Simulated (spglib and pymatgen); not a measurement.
Space group Fm-3m (No. 225); a = b = c = 8.5254 Å, α = β = γ = 90.00°

| atom | site | symmetry | x | y | z |
|---|---|---|---|---|---|
| Rb | 8c | -43m | 0.2500 | 0.2500 | 0.2500 |
| Li | 4b | m-3m | 0.5000 | 0.5000 | 0.5000 |
| As | 4a | m-3m | 0.0000 | 0.0000 | 0.0000 |
| F | 24e | 4m.m | 0.0000 | 0.0000 | 0.2449 |

### Question
Generate every atomic position in the conventional cell.

### Answer
40 atoms, in fractional coordinates:

| atom | x | y | z |
|---|---|---|---|
| Rb | 0.2500 | 0.2500 | 0.2500 |
| Rb | 0.2500 | 0.2500 | 0.7500 |
| Rb | 0.2500 | 0.7500 | 0.2500 |
| Rb | 0.2500 | 0.7500 | 0.7500 |
| Rb | 0.7500 | 0.2500 | 0.2500 |
| Rb | 0.7500 | 0.2500 | 0.7500 |
| Rb | 0.7500 | 0.7500 | 0.2500 |
| Rb | 0.7500 | 0.7500 | 0.7500 |
| Li | 0.0000 | 0.0000 | 0.5000 |
| Li | 0.0000 | 0.5000 | 0.0000 |
| Li | 0.5000 | 0.0000 | 0.0000 |
| Li | 0.5000 | 0.5000 | 0.5000 |
| As | 0.0000 | 0.0000 | 0.0000 |
| As | 0.0000 | 0.5000 | 0.5000 |
| As | 0.5000 | 0.0000 | 0.5000 |
| As | 0.5000 | 0.5000 | 0.0000 |
| F | 0.0000 | 0.0000 | 0.2449 |
| F | 0.0000 | 0.0000 | 0.7551 |
| F | 0.0000 | 0.2449 | 0.0000 |
| F | 0.0000 | 0.2551 | 0.5000 |
| F | 0.0000 | 0.5000 | 0.2551 |
| F | 0.0000 | 0.5000 | 0.7449 |
| F | 0.0000 | 0.7449 | 0.5000 |
| F | 0.0000 | 0.7551 | 0.0000 |
| F | 0.2449 | 0.0000 | 0.0000 |
| F | 0.2449 | 0.5000 | 0.5000 |
| F | 0.2551 | 0.0000 | 0.5000 |
| F | 0.2551 | 0.5000 | 0.0000 |
| F | 0.5000 | 0.0000 | 0.2551 |
| F | 0.5000 | 0.0000 | 0.7449 |
| F | 0.5000 | 0.2449 | 0.5000 |
| F | 0.5000 | 0.2551 | 0.0000 |
| F | 0.5000 | 0.5000 | 0.2449 |
| F | 0.5000 | 0.5000 | 0.7551 |
| F | 0.5000 | 0.7449 | 0.0000 |
| F | 0.5000 | 0.7551 | 0.5000 |
| F | 0.7449 | 0.0000 | 0.5000 |
| F | 0.7449 | 0.5000 | 0.0000 |
| F | 0.7551 | 0.0000 | 0.0000 |
| F | 0.7551 | 0.5000 | 0.5000 |

Structure: Materials Project mp-1113748, relaxed with DFT. Worked out with spglib and pymatgen to 0.01 Å.
